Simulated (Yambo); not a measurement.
Yambo run on AlAs (wurtzite, space group P6_3mc, No. 186). The wavefunctions come from this Quantum ESPRESSO step (PBE, PseudoDojo stringent norm-conserving files, scalar-relativistic):

```
&CONTROL
  calculation = 'nscf'
  pseudo_dir = './pseudo'
  outdir = './out'
/
&SYSTEM
  ibrav = 0
  nat = 4
  ntyp = 2
  ecutwfc = 104.0
  ecutrho = 416.0
  occupations = 'fixed'
  force_symmorphic = .true.
  nbnd = 405
/
&ELECTRONS
  conv_thr = 4e-09
  diago_full_acc = .true.
  diago_thr_init = 1e-08
/
ATOMIC_SPECIES
Al 26.9815 Al.upf
As 74.9216 As.upf
CELL_PARAMETERS angstrom
  4.004385730116   0.000000000000   0.000000000000
 -2.002192865058   3.467899768832   0.000000000000
  0.000000000000   0.000000000000   6.576561702000
ATOMIC_POSITIONS crystal
Al   0.333333333000   0.666666667000   0.000709362600
Al   0.666666666333   0.333333333667   0.500709362600
As   0.333333333000   0.666666667000   0.375290637400
As   0.666666666333   0.333333333667   0.875290637400
K_POINTS automatic
3 3 2 0 0 0
```

Yambo input:

```
rim_cut
gw0
dyson
el_el_corr
HF_and_locXC
ppa
em1d
RandQpts= 1000000
RandGvec= 1 Ry
EXXRLvcs= 104 Ry
VXCRLvcs= 416 Ry
Chimod= "HARTREE"
% BndsRnXp
 9 | 404 |
%
NGsBlkXp= 15 Ry
% LongDrXp
 1.0 | 1.0 | 1.0 |
%
PPAPntXp= 27.2114 eV
% GbndRnge
 1 | 404 |
%
GTermKind= "BG"
DysSolver= "n"
ExtendOut
% QPkrange
 1 | 1 | 26 | 27 |
 2 | 2 | 26 | 27 |
 5 | 5 | 26 | 27 |
 6 | 6 | 26 | 27 |
%
```

k points by index: 1 = Γ, 2 = A, 5 = K, 6 = H.

Resulting energies as the program prints them:

```
#    K-point    Band    Eo [eV]    E [eV]    E-Eo [eV]    Vxc [eV]    Vnlxc [eV]    Sc|Eo [eV]    Sc|E [eV]    dSc/dw|Eo [eV]    Re(Z)    Im(Z)
#
    1    26    0.000000    -0.711111    -0.711111    -13.15554    -15.13869    1.077825    1.272047    -7.431037    0.785490    -0.001525
    1    27    1.777188    1.809381    0.032194    -10.14381    -6.022336    -4.080888    -4.089284    -7.067886    0.793812    -0.001524
    2    26    -0.540347    -1.298121    -0.757774    -12.71257    -14.93990    1.259177    1.469559    -7.553631    0.782720    -0.001562
    2    27    2.546019    2.599728    0.053710    -10.34078    -6.008314    -4.264546    -4.278761    -7.183110    0.791152    -0.001552
    5    26    -2.458625    -3.307751    -0.849126    -11.27599    -13.92129    1.550898    1.796172    -7.858898    0.775906    -0.001697
    5    27    2.195376    2.052680    -0.142696    -8.073778    -4.355709    -3.895572    -3.860764    -6.643846    0.803754    -0.001497
    6    26    -1.311425    -2.081056    -0.769631    -12.22884    -14.47014    1.255212    1.471669    -7.652034    0.780511    -0.001586
    6    27    2.709618    2.701752    -0.007866    -9.643359    -5.597806    -4.055397    -4.053419    -6.958305    0.796357    -0.001515
```
(The two width columns are left out.) Convergence of these settings isn't established.

Spin-orbit coupling is not included.

Geometry relaxed with PBEsol.

This is not the ordinary phase of the substance; no match was found in the copy of COD used, and its stability was not checked.
